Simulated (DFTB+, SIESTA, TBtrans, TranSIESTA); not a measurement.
# tetrasilanedithiolate between two Ag chains: electron transport, part 2 of 5

Which level of theory is enough for the transmission of tetrasilanedithiolate between two Ag chains? The current runs along the third cell vector; the first and last atoms are layers of the leads.

SIESTA 5.4.2, TranSIESTA 5.4.2, TBtrans 5.4.2, DFTB+ 25.1 and DFTB+ 25.1, with a numpy script; PBE, numerical atomic orbitals (DZP), PseudoDojo norm-conserving files converted to PSML; other levels are named step by step (the session's first sound run).

So far. Step 2 (The electrode): SIESTA lists orbital radii in bohr. The longest on the lead's atoms, 6.90 bohr, is 3.65 Å, so two such orbitals overlap up to 7.30 Å; the nearest atoms of layers two apart are 10.64 Å apart. The projectors of the pseudopotentials let the Hamiltonian reach a little farther than the overlap.

## (3) The junction at zero bias, case PBE, DZP

This step: PBE, numerical atomic orbitals (DZP), PseudoDojo norm-conserving files converted to PSML; open system by non-equilibrium Green functions (TranSIESTA 5.4.2).

Now the junction itself. A periodic cycle gives a start, then the density is found from Green functions with open boundaries, summed on a complex contour that starts below the deepest valence shell.

Input file DEV.fdf:

```
SystemLabel DEV
NumberOfAtoms 24
NumberOfSpecies 4
%block ChemicalSpeciesLabel
  1 47 Ag
  2 16 S
  3 14 Si
  4 1 H
%endblock ChemicalSpeciesLabel
LatticeConstant 1.0 Ang
%block LatticeVectors
  10.868735 0.000000 0.000000
  0.000000 12.791949 0.000000
  0.000000 0.000000 35.689815
%endblock LatticeVectors
AtomicCoordinatesFormat Ang
%block AtomicCoordinatesAndAtomicSpecies
  5.434367 6.395974 1.330000 1
  5.434367 6.395974 3.990000 1
  5.434367 6.395974 6.650000 1
  5.434367 6.395974 9.310000 1
  5.434367 6.395974 11.970000 1
  4.726774 8.301382 13.319938 2
  4.083906 8.330435 15.367373 3
  3.252162 9.541943 15.580741 4
  3.250000 7.122021 15.591680 4
  6.718587 7.103863 16.587419 4
  6.748294 9.519313 16.596529 4
  5.882937 8.321900 16.789673 3
  4.985758 8.321909 18.900131 3
  4.120410 9.519330 19.093267 4
  4.150094 7.103884 19.102388 4
  7.618695 7.122024 20.098127 4
  7.616530 9.541949 20.109065 4
  6.784787 8.330439 20.322431 3
  6.141919 8.301390 22.369865 2
  5.434367 6.395974 23.719815 1
  5.434367 6.395974 26.379815 1
  5.434367 6.395974 29.039815 1
  5.434367 6.395974 31.699815 1
  5.434367 6.395974 34.359815 1
%endblock AtomicCoordinatesAndAtomicSpecies
XC.Functional GGA
XC.Authors PBE
PAO.BasisSize DZP
PAO.EnergyShift 0.01 Ry
PAO.SplitNorm 0.15
Mesh.Cutoff 300 Ry
ElectronicTemperature 300 K
Spin non-polarized
MaxSCFIterations 200
SCF.MustConverge true
SCF.DM.Tolerance 0.002
SCF.H.Tolerance 0.03 eV
TS.SCF.DM.Tolerance 0.0001
TS.SCF.H.Tolerance 2.205e-04 Ry
SCF.Mixer.Method Pulay
SCF.Mixer.Weight 0.1
SCF.Mixer.History 10
WriteMullikenPop 1
%block kgrid.MonkhorstPack
  1 0 0 0.0
  0 1 0 0.0
  0 0 5 0.0
%endblock kgrid.MonkhorstPack
%block TS.Elecs
  Left
  Right
%endblock TS.Elecs
%block TS.Elec.Left
  HS ELEC.TSHS
  chemical-potential Left
  semi-inf-direction -A3
  electrode-position 1
  bulk true
  Eta 0.0001 eV
  Out-of-core true
  tbt.Out-of-core false
%endblock TS.Elec.Left
%block TS.Elec.Right
  HS ELEC.TSHS
  chemical-potential Right
  semi-inf-direction +A3
  electrode-position end -1
  bulk true
  Eta 0.0001 eV
  Out-of-core true
  tbt.Out-of-core false
%endblock TS.Elec.Right
%block TS.ChemPots
  Left
  Right
%endblock TS.ChemPots
%block TS.ChemPot.Left
  mu V/2
  contour.eq
    begin
      C-Left
      T-Left
    end
%endblock TS.ChemPot.Left
%block TS.Contour.C-Left
  part circle
  from -110.0 eV + V/2 to -10 kT + V/2
  points 40
  method g-legendre
%endblock TS.Contour.C-Left
%block TS.Contour.T-Left
  part tail
  from prev to inf
  points 10
  method g-fermi
%endblock TS.Contour.T-Left
%block TS.ChemPot.Right
  mu -V/2
  contour.eq
    begin
      C-Right
      T-Right
    end
%endblock TS.ChemPot.Right
%block TS.Contour.C-Right
  part circle
  from -110.0 eV - V/2 to -10 kT - V/2
  points 40
  method g-legendre
%endblock TS.Contour.C-Right
%block TS.Contour.T-Right
  part tail
  from prev to inf
  points 10
  method g-fermi
%endblock TS.Contour.T-Right
TS.Elecs.Neglect.Principal true
TS.Contours.Eq.Pole 2.5 eV
%block TS.Contours.nEq
  neq
%endblock TS.Contours.nEq
%block TS.Contour.nEq.neq
  part line
  from -|V|/2 - 5 kT to |V|/2 + 5 kT
  delta 0.02 eV
  method mid-rule
%endblock TS.Contour.nEq.neq
Diag.ParallelOverK true
SaveElectrostaticPotential true
DM.UseSaveDM true
SolutionMethod transiesta
TS.Voltage 0 eV
TS.SCF.dQ.Converge false
TS.Contours.nEq.Eta 0.005 eV
```

On the command line:

```
$ OMP_NUM_THREADS=1 siesta DEV.fdf > dzp.scf0.out
```

What it wrote:

```text
[set-up: chosen lines alone; mixer, timer, moment and ruler lines and repeats of a warning are left out throughout]
                           *  WELCOME TO SIESTA  *
reinit: Reading from file DEV.fdf
reinit: System Label: DEV
Semicore shell(s) with  8 electrons included in the valence for Ag
# WARNING: This information might be incomplete!
siesta: System type = chain
initatomlists: Number of atoms, orbitals, and projectors:     24   308   328
redata: Spin configuration                          = none
redata: Mesh Cutoff                                 =   300.0000 Ry
redata: Max. number of SCF Iter                     =      200
Total number of electrons:   226.000000
siesta: k-grid: Number of k-points = 3
ts: Voltage                                         =    0.0000 Volts
ts: Electronic temperature                          =  300.000000 K
ts: Solution method                                 =    BTD
ts:           >> Electrodes <<
ts: >> Left
ts:   Semi-infinite direction for electrode         = negative wrt. E3
ts:   Chemical shift                                =    0.000000 eV
ts:   Electronic temperature                        =  300.000000 K
ts:   Bulk H, S in electrode region                 =    T
ts: >> Right
ts:   Semi-infinite direction for electrode         = positive wrt. E3
ts:   Chemical shift                                =    0.000000 eV
ts:   Electronic temperature                        =  300.000000 K
ts:   Bulk H, S in electrode region                 =    T
ts:            >> Residual contour <<
ts:    Number of poles                              =   16
ts:          >> Equilibrium contour <<
 Left principal cell is perfect!
 Right principal cell is perfect!
Attempting to read DM, EDM from TSDE file... Failed...
Attempting to read DM from file... Failed...
transiesta: Initialization run using siesta
InitMesh: MESH = 120 x 144 x 384 = 6635520
InitMesh: Mesh cutoff (required, used) =   300.000   319.945 Ry
[...]
iscf     Eharris(eV)        E_KS(eV)     FreeEng(eV)     dDmax    Ef(eV) dHmax(eV)
   scf:    1   -43118.657423   -43256.177207   -43256.219185  1.812591 -2.214304 22.158707
   scf:    2   -43331.262724   -43309.849223   -43309.858820  0.893808 -2.999137 22.277708
   scf:    3   -43333.491215   -43324.959008   -43324.959537  0.396260 -3.637377  6.974112
   scf:    4   -43335.994750   -43331.741235   -43331.750884  0.247482 -3.981516  3.473972
   scf:    5   -43327.182322   -43331.031440   -43331.074936  0.295428 -3.957826  6.145509
   scf:    6   -43322.547068   -43327.347416   -43327.364337  0.189179 -3.910172 10.870706
   scf:    7   -43333.366472   -43333.105195   -43333.139610  0.389068 -4.194246  1.080293
   scf:    8   -43332.345953   -43332.871128   -43332.883626  0.074299 -4.280917  2.393040
   scf:    9   -43333.251740   -43333.162597   -43333.190686  0.055610 -4.201462  0.396033
   scf:   10   -43333.068822   -43333.125273   -43333.149807  0.017391 -4.224079  0.994658
   scf:   11   -43333.114358   -43333.165558   -43333.200357  0.049034 -4.201304  0.348959
   scf:   12   -43333.158680   -43333.162316   -43333.197832  0.003324 -4.202889  0.432154
   scf:   13   -43333.161861   -43333.162119   -43333.197755  0.001691 -4.204275  0.444016
   scf:   14   -43333.176694   -43333.170680   -43333.204973  0.007752 -4.209889  0.210125
   scf:   15   -43333.167745   -43333.173221   -43333.204780  0.013758 -4.219095  0.201241
   scf:   16   -43333.174568   -43333.174120   -43333.206353  0.003422 -4.218203  0.107959
   scf:   17   -43333.171609   -43333.173511   -43333.206867  0.005809 -4.216209  0.052816
   scf:   18   -43333.174440   -43333.174077   -43333.206988  0.002088 -4.218329  0.012386
   scf:   19   -43333.173632   -43333.173875   -43333.206986  0.001077 -4.218067  0.016365
SCF Convergence by DM+H criterion
max |DM_out - DM_in|         :     0.0010765613
max |H_out - H_in|      (eV) :     0.0163651343
SCF cycle converged after 19 iterations
[...]
*  WELCOME TO TRANSIESTA  *
[...]
transiesta: Charge distribution, target =    226.00000
Total charge                  [Q]  :    226.00000
Device                        [D]  :    111.69824
Left                          [E1] :    56.61124
Left                 / device [C1] :     0.36970
Right                         [E2] :    56.61123
Right                / device [C2] :     0.36970
Other                         [O]  :      0.33988
Excess charge                [dQ]  : -2.84217E-14
ts-q:         D        E1        C1        E2        C2         dQ
ts-q:   112.034    56.611     0.374    56.611     0.375  0.345E+00
[...]
iscf     Eharris(eV)        E_KS(eV)     FreeEng(eV)     dDmax    Ef(eV) dHmax(eV)
ts-scf:    1   -51730.513050   -51729.248432   -51729.248432  0.071857 -4.218067  1.420245
ts-q:   110.338    56.611     0.373    56.611     0.373 -0.135E+01
ts-scf:    2   -51698.734550   -51717.985739   -51717.985739  0.404614 -4.218067  8.861527
ts-q:   111.858    56.611     0.373    56.611     0.373  0.165E+00
ts-scf:    3   -51734.028448   -51728.395130   -51728.395130  0.385238 -4.218067  0.764949
ts-q:   111.735    56.611     0.372    56.611     0.372  0.408E-01
ts-scf:    4   -51727.275005   -51727.827787   -51727.827787  0.021204 -4.218067  0.151968
ts-q:   111.692    56.611     0.373    56.611     0.373  0.139E-02
ts-scf:    5   -51727.570601   -51727.697490   -51727.697490  0.010222 -4.218067  0.150035
ts-q:   111.702    56.611     0.373    56.611     0.373  0.105E-01
ts-scf:    6   -51727.769761   -51727.734720   -51727.734720  0.003414 -4.218067  0.072144
ts-q:   111.712    56.611     0.373    56.611     0.373  0.208E-01
ts-scf:    7   -51727.830865   -51727.784049   -51727.784049  0.003146 -4.218067  0.008564
ts-q:   111.710    56.611     0.373    56.611     0.373  0.189E-01
ts-scf:    8   -51727.764138   -51727.773879   -51727.773879  0.000792 -4.218067  0.008961
ts-q:   111.709    56.611     0.373    56.611     0.373  0.177E-01
ts-scf:    9   -51727.759623   -51727.766625   -51727.766625  0.001045 -4.218067  0.007327
ts-q:   111.714    56.611     0.373    56.611     0.373  0.222E-01
ts-scf:   10   -51727.814573   -51727.791120   -51727.791120  0.000725 -4.218067  0.014037
ts-q:   111.709    56.611     0.373    56.611     0.373  0.175E-01
ts-scf:   11   -51727.747443   -51727.768785   -51727.768785  0.001217 -4.218067  0.016376
ts-q:   111.710    56.611     0.373    56.611     0.373  0.189E-01
ts-scf:   12   -51727.779012   -51727.774059   -51727.774059  0.000539 -4.218067  0.003714
ts-q:   111.711    56.611     0.373    56.611     0.373  0.195E-01
ts-scf:   13   -51727.778603   -51727.776395   -51727.776395  0.000157 -4.218067  0.000082
ts-q:   111.711    56.611     0.373    56.611     0.373  0.193E-01
ts-scf:   14   -51727.774813   -51727.775583   -51727.775583  0.000057 -4.218067  0.001322
SCF Convergence by DM+H criterion
max |DM_out - DM_in|         :     0.0000565155
max |H_out - H_in|      (eV) :     0.0013219877
     Q(TS) - Q(dev)          :     0.0193043676
SCF cycle converged after 14 iterations
[...]
siesta: E_KS(eV) =           -43333.2948
[...]
Max    1.233156    constrained
[...]
Max    1.233156    constrained
[...]
transiesta: Charge distribution, target =    226.00000
Total charge                  [Q]  :    226.01930
Device                        [D]  :    111.71078
Left                          [E1] :    56.61124
Left                 / device [C1] :     0.37308
Right                         [E2] :    56.61123
Right                / device [C2] :     0.37308
Other                         [O]  :      0.33988
Excess charge                [dQ]  :  1.93044E-02
[...]
siesta: Final energy (eV):
siesta:  Band Struct. =   -6394.452846
siesta:       Kinetic =   15030.167531
siesta:       Hartree =   38738.173469
siesta:         Edftu =       0.000000
siesta:       Eso     =       0.000000
siesta:    Ext. field =       0.000000
siesta:         Exch. =   -6347.039801
siesta:         Corr. =    -374.484954
siesta:     Bulk bias =       0.000000
siesta:   Exch.-corr. =   -6721.524754
siesta:  Ion-electron =  -93186.893725
siesta:       Ion-ion =    2806.782651
siesta:       Ekinion =       0.000000
siesta: D3 dispersion =       0.000000
siesta:         Total =  -43333.294828
ts:         E-dN  =       0.000000
ts:     Band Stru =   -2758.017045
ts:       Kinetic =    6309.703662
ts:      Ion-elec =  -92860.910611
ts:         Total =  -51727.775583
siesta:         Fermi =      -4.218067
siesta: Atomic forces (eV/Ang):
siesta:      1   -0.000626    0.001631    0.070451
siesta:      2    0.002739   -0.002018   -0.131432
siesta:      3    0.019718   -0.042067    0.037031
siesta:      4   -0.055746    0.052882   -0.089131
siesta:      5   -0.327119    0.630168    0.335746
siesta:      6    0.365030   -0.105906   -0.583217
siesta:      7    0.123591   -0.619228   -1.233147
siesta:      8   -0.253960    0.409669    0.088602
siesta:      9   -0.323357   -0.345434    0.391324
siesta:     10    0.183274   -0.309078   -0.049591
siesta:     11    0.199193    0.316578   -0.050839
siesta:     12    0.182450    0.010735   -0.131838
siesta:     13   -0.182468    0.010756    0.131791
siesta:     14   -0.199189    0.316584    0.050837
siesta:     15   -0.183285   -0.309104    0.049598
siesta:     16    0.323346   -0.345413   -0.391322
siesta:     17    0.253958    0.409654   -0.088612
siesta:     18   -0.123539   -0.619225    1.233156
siesta:     19   -0.365036   -0.105923    0.583239
siesta:     20    0.327106    0.630174   -0.335752
siesta:     21    0.055745    0.052884    0.089134
siesta:     22   -0.019717   -0.042068   -0.037033
siesta:     23   -0.002739   -0.002018    0.131433
siesta:     24    0.000626    0.001631   -0.070453
siesta: ----------------------------------------
siesta:    Tot   -0.000004   -0.004136   -0.000025
[...]
WARNING: BASIS_ENTHALPY and BASIS_HARRIS_ENTHALPY files are deprecated. They will be removed in future releases.
[...]
Mulliken Atomic Populations:
Atom #   charge [q] valence [e]  Species
     1     0.007908   18.992092  Ag
     2    -0.000770   19.000770  Ag
     3     0.025140   18.974860  Ag
     4    -0.043983   19.043983  Ag
     5     0.134925   18.865075  Ag
     6    -0.055428    6.055428  S
     7     0.183708    3.816292  Si
     8    -0.134615    1.134615  H
     9    -0.142752    1.142752  H
    10    -0.138017    1.138017  H
    11    -0.136655    1.136655  H
    12     0.290887    3.709113  Si
    13     0.290887    3.709113  Si
    14    -0.136655    1.136655  H
    15    -0.138017    1.138017  H
    16    -0.142752    1.142752  H
    17    -0.134615    1.134615  H
    18     0.183708    3.816292  Si
    19    -0.055428    6.055428  S
    20     0.134924   18.865076  Ag
    21    -0.043984   19.043984  Ag
    22     0.025141   18.974859  Ag
    23    -0.000769   19.000769  Ag
    24     0.007908   18.992092  Ag
--------------------
 Total    -0.019304
[...]
dhscf: Vacuum level (max, mean) =    0.852239    0.247810 eV
[...]
InitMesh               1       0.051       0.051     0.04
[...]
Job completed
Job completed
```

Run time: 2.2 min. Hardware: 1 MPI rank of Intel Xeon 6975P-C (Granite Rapids), shared host; peak memory 1 GiB.

Numbers from this step:

```
orbitals                         : 308
excess charge of the open region : 0.0193 e
```

The open region is not held to a fixed charge; it ends 0.019 electron over neutrality, which is small. The largest force on an atom between the electrode layers and over 3 Å from them is 1.4 eV/Å, so this geometry lies well off its minimum at this level.

[end of part 2 of 5]

[Logs are printed without paths, hosts, clocks, repeated set-up lines and the standing remarks that a program may print on its own settings, such as how far it seeks lower states.]

[Hosts, paths, dates, database ids (printed as entryN), source tags and the programs' standing remarks are cut or masked in the printed files.]

[The hand estimate by Mott's formula is printed only where it lies within 25 % of the full integral.]
